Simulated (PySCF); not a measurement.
Gas-phase reaction: 2 BF(OH)₂ + F₂ ⇌ 2 BF₂ + 2 H₂ + 4 O

Method: PySCF energies plus ideal-gas RRHO corrections (1 bar). † marks an energy on the PBE0/def2-TZVP geometry and frequencies. MP2 freezes the core. Open shells (unrestricted): BF₂ (multiplicity 2), O (multiplicity 3); the rest are closed-shell singlets. Spin-orbit splitting is ignored; it lowers the true energy and changes the entropy of O. BF(OH)₂: computed as isolated molecules; such fragments, hydroxides, amides, oligomers or adducts are transient or little studied in the gas. MP2 isn't extrapolated to the basis-set limit.

MP2/def2-TZVPP† gives ΔH°(298 K) = 2128 kJ.

Task: What do LDA/def2-TZVP†, HF/def2-TZVP†, BLYP/def2-TZVP† give?

Result: LDA/def2-TZVP†: 2627 kJ; HF/def2-TZVP†: 1085 kJ; BLYP/def2-TZVP†: 2062 kJ. For scale, ΔH°(298 K) is 2128 kJ at this level, 2097 kJ at ωB97M-V/def2-TZVP†, and runs from 1045 to 3615 kJ over the 20 levels computed.
